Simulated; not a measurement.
A self-consistent single point of PtAl2 (I4mm, 3 atoms in the cell) with the unnamed code.

Method: PBE, norm-conserving files (source: dft) (plane waves; the unnamed code).

```xyz
3
Lattice="0.0000 2.9639 2.9639 2.9639 0.0000 2.9639 2.9639 2.9639 0.0000" Properties=species:S:1:pos:R:3 pbc="T T T"
Al     1.4819     1.4819     1.4819
Al     4.4458     4.4458     4.4458
Pt     0.0000     0.0000     0.0500
```

Reference input (self-consistent single point, DFT, PBE, plane waves, default PAW files): basis.ecutwfc = 30.9 Ry; kpoints.mp_grid.grid = 10 10 10; hamiltonian.xc = pbe; hamiltonian.pseudopotentials = {kind: paw} (the program's default PAW files); scf.occupations.method = gaussian; scf.occupations.width = 0.0073 Ry. This run's input differs from it in these lines:

Input for the unnamed code:
```diff
@@ -11,3 +11,3 @@
 basis:
-  ecutwfc: 30.9 Ry
+  ecutwfc: 46.3 Ry
 kpoints:
@@ -16,3 +16,3 @@
   xc: pbe
-  pseudopotentials: { kind: paw }
+  pseudopotentials: { kind: nc, source: dft }
 scf:
```

The program printed (abridged):

```
SCF iter   1: F=—  HF=-3886.954831 eV  |F-HF|=—  |Δ(HF+E_count)|=         —  Δρ=9.81e-2  dr2=5.65e0  ethr=3.10e-3  ⟨swp⟩=5.4  Hψ=8546  notcnv=0
all-band conjugate gradients solve this SCF's bands
preconditioner: auto → Kerker (q_TF=auto, 2.398 Å⁻¹)
SCF iter   2: F=—  HF=-3885.779813 eV  |F-HF|=—  |Δ(HF+E_count)|=    1.18e0  Δρ=2.01e-2  dr2=1.29e-1  ethr=3.10e-3  ⟨swp⟩=2.3  Hψ=3981  notcnv=0  defer=31
   [... lines left out ...]
SCF iter   5: F=—  HF=-3885.778742 eV  |F-HF|=—  |Δ(HF+E_count)|=   6.86e-5  Δρ=4.57e-4  dr2=1.05e-4  ethr=2.75e-6  ⟨swp⟩=2.0  Hψ=2550  notcnv=0  defer=31
SCF iter   6: F=—  HF=-3885.778719 eV  |F-HF|=—  |Δ(HF+E_count)|=   2.27e-5  Δρ=1.16e-4  dr2=7.39e-6  ethr=4.37e-7  ⟨swp⟩=2.0  Hψ=2412  notcnv=0  defer=31
SCF iter   7: F=—  HF=-3885.778706 eV  |F-HF|=—  |Δ(HF+E_count)|=   1.34e-5  Δρ=1.73e-5  dr2=9.04e-8  ethr=4.17e-10  ⟨swp⟩=6.0  Hψ=8928  notcnv=0
SCF iter   8: F=-3885.778706 eV  HF=-3885.778706 eV  |F-HF|=4.66e-10  |Δ(HF+E_count)|=   4.07e-8  Δρ=1.42e-6  dr2=7.04e-10  ethr=3.77e-10  ⟨swp⟩=3.0  Hψ=6770  notcnv=0
SCF 1 converged in 8 iterations: F = -3885.778706 eV  dr2 = 7.04e-10
Free energy (F): -3885.778706 eV
Internal energy: -3885.773939 eV  (E = F + TS)
E sigma→0 (E₀):  -3885.776323 eV
Entropy (-TS):   -0.004767 eV (-1.589 meV/atom)
Fermi energy:    11.308609 eV
--- Forces (eV/Å), atoms counted from 1 ---
  atom   1  Al    -0.00000000    -0.00000000     0.21392306
  atom   2  Al    -0.00000000    -0.00000000     0.21392306
  atom   3  Pt     0.00000000     0.00000000    -0.42786035
--- Stress (GPa, compression-positive) ---
        1.898775       0.000000       0.000000
        0.000000       1.898775       0.000000
        0.000000       0.000000       1.809963
  P = ⅓ Tr σ = 1.8692 GPa (18.692 kbar)
  The stress holds the Pulay correction. Without it, at fixed plane waves, as pw.x and ABINIT print it: P = -22.7707 GPa
```

The run converged in 8 iterations. Against the reference run the pressure goes from 1.36 to 1.87 GPa and the largest force moves little (0.421 to 0.428 eV/Å).

The starting cell has typed, rounded lattice constants, without a prior relaxation at this level. Its lattice was rescaled by up to half a per cent. One atom was moved a little off its site on purpose. Spin polarisation is off. The unnamed code's pressure includes its estimate of the finite-basis (Pulay) stress. Without the estimate this run gives -22.77 GPa. The cutoff lies below the one recommended for these files.
